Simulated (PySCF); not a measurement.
C2H3O2, charge +1, singlet, at a GFN2-xTB geometry, atoms displaced at random by about 0.02 Å a coordinate. Base run: PySCF with HF/6-31G.

Here is a job for PySCF.
```python
from pyscf import gto, scf
from pyscf.geomopt import geometric_solver

mol = gto.Mole()
mol.atom = '''
    C    -0.04816223    0.71044256   -0.02995593
    C    -0.05426913   -0.82504307   -0.05513302
    O     0.99280187    1.39728388    0.10497955
    H    -1.02863815    1.18625496   -0.07409425
    O    -1.09643252   -1.41334362   -0.07361249
    H     0.92075206   -1.35144194    0.03384187
    H     1.88587692    0.98052912    0.12935269
'''
mol.basis = '6-31g'
mol.charge = 1
mol.verbose = 3
mol.build()

def method(m):
    mf = scf.RHF(m)
    return mf

conv, mol_eq = geometric_solver.kernel(method(mol), maxsteps=100)
print('optimisation converged:', conv)
print(mol_eq.tostring(format='xyz'))
mf = method(mol_eq)
mf.kernel()
```

Each row names what was changed in the base input (with any setting that the change needs).

```json
[
 {"change": "base", "ΔE vs base (kcal/mol)": "0.000", "optimiser steps": "12", "core-seconds (rough)": "20"},
 {"change": "convergence_set = TURBOMOLE", "ΔE vs base (kcal/mol)": "0.000", "optimiser steps": "12", "core-seconds (rough)": "20"},
 {"change": "convergence_set = GAU_TIGHT", "ΔE vs base (kcal/mol)": "0.000", "optimiser steps": "16", "core-seconds (rough)": "20"},
 {"change": "coordsys = hdlc", "ΔE vs base (kcal/mol)": "0.001", "optimiser steps": "8", "core-seconds (rough)": "8"},
 {"change": "coordsys = prim", "ΔE vs base (kcal/mol)": "0.000", "optimiser steps": "11", "core-seconds (rough)": "10"},
 {"change": "coordsys = dlc", "ΔE vs base (kcal/mol)": "0.000", "optimiser steps": "12", "core-seconds (rough)": "10"},
 {"change": "trust = 0.5", "ΔE vs base (kcal/mol)": "0.000", "optimiser steps": "12", "core-seconds (rough)": "10"}
]
```
